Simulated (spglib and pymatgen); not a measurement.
# Rb$_{2}$O: one structure

```yaml
crystal:
  lattice:
    - [7.39280, 0.00000, 0.00000]
    - [-3.69640, 6.40235, 0.00000]
    - [0.00000, 0.00000, 6.61219]
  atoms:
    - { symbol: Rb, position: [0.66036, 0.00068, 0.85522] }
    - { symbol: Rb, position: [0.99932, 0.65969, 0.85522] }
    - { symbol: Rb, position: [0.34031, 0.33964, 0.85522] }
    - { symbol: Rb, position: [0.00143, 0.32593, 0.45661] }
    - { symbol: Rb, position: [0.67407, 0.67551, 0.45661] }
    - { symbol: Rb, position: [0.32449, 0.99857, 0.45661] }
    - { symbol: O, position: [0.33333, 0.66667, 0.64867] }
    - { symbol: O, position: [0.00000, 0.00000, 0.67748] }
    - { symbol: O, position: [0.66667, 0.33333, 0.63972] }
```

Q: Compute the reciprocal basis b1, b2, b3 (a_i·b_j = 2π δ_ij).

A: rows in 1/Å:
```
0.8499  0.4907  0.0000
0.0000  0.9814  0.0000
0.0000  0.0000  0.9502
```

Zone volume 0.7926 Å⁻³.

Q: Reduce the Γ-centred 5×5×5 Monkhorst–Pack mesh by symmetry and time reversal: how many points are left?

A: 23 of 125.

Q: Give a standard band path and its points in this reciprocal basis.

A: Several could match; the one computed here: the path of Hinuma et al. (seekpath, lattice type hP1): Γ–M, M–K, K–Γ, Γ–A, A–L, L–H, H–A, L–M, H–K, K–H_2.

| point | k1 | k2 | k3 |
|---|---|---|---|
| Γ | 0.0000 | 0.0000 | 0.0000 |
| M | 0.5000 | 0.0000 | 0.0000 |
| K | 0.3333 | 0.3333 | 0.0000 |
| A | 0.0000 | 0.0000 | 0.5000 |
| L | 0.5000 | 0.0000 | 0.5000 |
| H | 0.3333 | 0.3333 | 0.5000 |
| H_2 | 0.3333 | 0.3333 | -0.5000 |

Structure: Materials Project mp-776922, relaxed with DFT. Worked out with spglib and pymatgen to 0.01 Å.
